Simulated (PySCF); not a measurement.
Gas-phase reaction: ZnCl2 + 2 HCl = ZnH2 + 4 Cl

Computed with PySCF and rigid-rotor harmonic-oscillator thermochemistry at 1 bar. † marks an energy on the PBE0/def2-TZVP geometry and frequencies; other levels use their own. CCSD(T) freezes the core. Open shells (unrestricted): Cl (multiplicity 2); the rest are closed-shell singlets. Spin-orbit splitting is ignored; it lowers the true energy and changes the entropy of Cl. Zn: all electrons, no relativistic terms. ZnH2: computed as isolated molecules; such fragments, hydroxides, amides, oligomers or adducts are transient or little studied in the gas. CCSD(T) isn't extrapolated to the basis-set limit.

BLYP/def2-TZVP† gives ΔH°(298 K) = 1022 kJ.

### Question
What do r2SCAN/def2-TZVP†, CCSD(T)/def2-TZVPP†, PBE/def2-SVP give?

### Answer
r2SCAN/def2-TZVP†: 1090 kJ; CCSD(T)/def2-TZVPP†: 1050 kJ; PBE/def2-SVP: 1086 kJ. For scale, ΔH°(298 K) is 1022 kJ at this level, 1091 kJ at ωB97M-V/def2-TZVP†, and runs from 777 to 1249 kJ over the 19 levels computed.
